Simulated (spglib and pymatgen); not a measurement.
```cif
data_Sb18V12Zr4
_chemical_formula_sum 'Zr4 V12 Sb18'
_space_group_name_H-M_alt 'P4/nmm :1'
_space_group_IT_number 129
_space_group_name_Hall 'P 4ab 2ab -1ab'
_cell_length_a 9.76661
_cell_length_b 9.76661
_cell_length_c 7.24146
_cell_angle_alpha 90.000
_cell_angle_beta 90.000
_cell_angle_gamma 90.000
loop_
_space_group_symop_operation_xyz
  'x, y, z'
  '-y+1/2, x+1/2, z'
  '-x, -y, z'
  'y+1/2, -x+1/2, z'
  'x+1/2, -y+1/2, -z'
  '-y, -x, -z'
  '-x+1/2, y+1/2, -z'
  'y, x, -z'
  '-x+1/2, -y+1/2, -z'
  'y, -x, -z'
  'x+1/2, y+1/2, -z'
  '-y, x, -z'
  '-x, y, z'
  'y+1/2, x+1/2, z'
  'x, -y, z'
  '-y+1/2, -x+1/2, z'
loop_
_atom_site_label
_atom_site_type_symbol
_atom_site_symmetry_multiplicity
_atom_site_Wyckoff_symbol
_atom_site_fract_x
_atom_site_fract_y
_atom_site_fract_z
_atom_site_occupancy
Zr1 Zr 2 c 0.50000 0.00000 0.08526 1
Zr2 Zr 2 c 0.00000 0.50000 0.41304 1
V1 V 8 i 0.13893 0.00000 0.15927 1
V2 V 4 d 0.25000 0.25000 0.00000 1
Sb1 Sb 8 j 0.32731 0.17269 0.34690 1
Sb2 Sb 8 i 0.00000 0.25194 0.18270 1
Sb3 Sb 2 b 0.50000 0.50000 0.50000 1
```

Task: Compute the powder pattern for Cu Kα radiation (λ = 1.54184 Å).

Result: Simulated powder pattern, Cu Kα, λ = 1.54184 Å (kinematic, ideal powder, no thermal factors, no anomalous dispersion; the 30 strongest lines at most, above 1 %, up to 2θ = 90°):

```
2θ (°)  d (Å)  I/Imax (%)          hkl
------  -----  ----------  -----------
26.25   3.395          17        (102)
28.64   3.117          36        (221)
30.10   2.969          60        (301)
31.49   2.841          36        (311)
32.11   2.787          75        (212)
35.38   2.537         100        (321)
35.94   2.499          65        (222)
36.81   2.442          45        (400)
37.14   2.421          63        (302)
38.93   2.314          12        (401)
39.13   2.302          35        (330)
39.55   2.279          17        (113)
40.05   2.251          49        (411)
41.74   2.164          38        (203)
43.27   2.091          25        (421)
45.87   1.978          36        (223)
51.33   1.780          18        (104)
53.04   1.727          18        (440)
53.37   1.717          25        (403)
56.38   1.632          13        (531)
56.54   1.628          17        (600)
56.77   1.622          26        (522)
58.92   1.568          13        (611)
64.82   1.438          13        (414)
65.61   1.423          15        (334)
65.74   1.420          30        (622)
69.60   1.351          43        (632)
70.99   1.328          19  (434)+(504)
77.46   1.232          11        (651)
89.82   1.092          14        (840)
```

Coordinates from mp-29785 of the Materials Project (computed, not measured). (spglib and pymatgen; tolerance 0.01 Å.)
